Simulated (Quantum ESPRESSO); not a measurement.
## Quadrupole interaction in K2NaYCl6 (changed cell)

```yaml
crystal:
  lattice:
    - [0.00000, 5.31248, 5.47346]
    - [5.31248, 0.00000, 5.47346]
    - [5.31248, 5.31248, 0.00000]
  atoms:
    - { symbol: K, position: [0.75000, 0.75000, 0.75000] }
    - { symbol: K, position: [0.25000, 0.25000, 0.25000] }
    - { symbol: Na, position: [0.50000, 0.50000, 0.50000] }
    - { symbol: Y, position: [0.00000, 0.00000, 0.00000] }
    - { symbol: Cl, position: [0.75409, 0.24591, 0.24591] }
    - { symbol: Cl, position: [0.24591, 0.75409, 0.75409] }
    - { symbol: Cl, position: [0.24591, 0.75409, 0.24591] }
    - { symbol: Cl, position: [0.75409, 0.24591, 0.75409] }
    - { symbol: Cl, position: [0.24160, 0.24160, 0.75840] }
    - { symbol: Cl, position: [0.75840, 0.75840, 0.24160] }
```
The cell was made here from a computed Materials Project entry: strained by +2 % along the cube axis and by -1 % across it, atoms relaxed (PBE without dispersion, pw.x of a modified build of Quantum ESPRESSO, symmetry kept). The parent is K2NaYCl6 in Fm-3m; whether this form has been observed was not checked. Stability against distortions was not tested. The run has no spin polarisation.

Convention: |Vzz| is the largest principal value, η_Q = (Vxx − Vyy)/Vzz, |C_Q| = |eQVzz/h|. Cores are frozen. Against all-electron runs on small test molecules, this scheme's |Vzz| missed by −3 to −9 % on Cl. Na, Y had no test against all-electron runs. The structure is static (0 K, no zero-point motion).

Quadrupole moments taken as inputs (sizes, barn, from the tables of PySCF and pymatgen): ³⁹K 0.0585, ²³Na 0.104, ³⁵Cl 0.0817.

Q: What do the calculations give at each independent site (field gradients by the PAW reconstruction of the field gradient on a scalar-relativistic PBE ground state (Quantum ESPRESSO, JTH datasets), 30 Ha, k-mesh 4×4×4 through Γ)?

A: 
```json
[
 {"site": "K (atoms 1, 2)", "site symmetry": "-4m2", "Vzz (a.u.)": "under 0.02", "η_Q": "–", "∣C_Q∣ (MHz)": "under 0.27 (³⁹K)"},
 {"site": "Na (atom 3)", "site symmetry": "4/mmm", "Vzz (a.u.)": "0.044", "η_Q": "0.00", "∣C_Q∣ (MHz)": "1.07 (²³Na)"},
 {"site": "Y (atom 4)", "site symmetry": "4/mmm", "Vzz (a.u.)": "0.133", "η_Q": "0.00", "∣C_Q∣ (MHz)": "–"},
 {"site": "Cl1 (atoms 5, 6, 7, 8)", "site symmetry": "m2m", "Vzz (a.u.)": "0.327", "η_Q": "0.16", "∣C_Q∣ (MHz)": "6.28 (³⁵Cl)"},
 {"site": "Cl2 (atoms 9, 10)", "site symmetry": "4mm", "Vzz (a.u.)": "0.345", "η_Q": "0.00", "∣C_Q∣ (MHz)": "6.63 (³⁵Cl)"}
]
```
